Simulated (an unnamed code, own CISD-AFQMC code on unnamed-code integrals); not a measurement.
HClSSi, SMILES `S[Si]Cl` (lower singlet; H–S–Si–Cl torsion 0°) (charge 0, multiplicity 1). This singlet lies 2.00 eV below the relaxed triplet at the level frozen-core CCSD(T)/cc-pVTZ // PBE0-D3(BJ)/def2-TZVP (unnamed code).

Cartesian coordinates (Å):
```xyz
4

S     -1.3092     0.5160     0.0129
Si     0.7575     1.0862     0.0070
Cl     1.6933    -0.7839    -0.0180
H     -1.1416    -0.8182    -0.0019
```
Charge 0, multiplicity 1.

Frozen-core correlation energies in cc-pVDZ at a geometry from PBE0-D3(BJ)/def2-TZVP, on an HF energy of -1146.59936 Ha (<S^2> = 0.00). Wave-function levels are from the unnamed code, the walk from an own CISD-AFQMC code on the unnamed code integrals (time step 0.005/Ha, trial state from CCSD amplitudes, largest double 0.08).

```tsv
level	correlation energy (mHa)
MP2	-345.9
CCSD	-384.5
CCSD(T)	-396.1
CCSDT(Q)	-398.2
```

Q: What correlation energy does phaseless AFQMC give, and where does it lie among these levels?

A: -398.2 ± 0.4 mHa (one standard error). AFQMC minus each level: MP2 -52.4 mHa, CCSD -13.8 mHa, CCSD(T) -2.2 mHa, CCSDT(Q) -0.0 mHa.
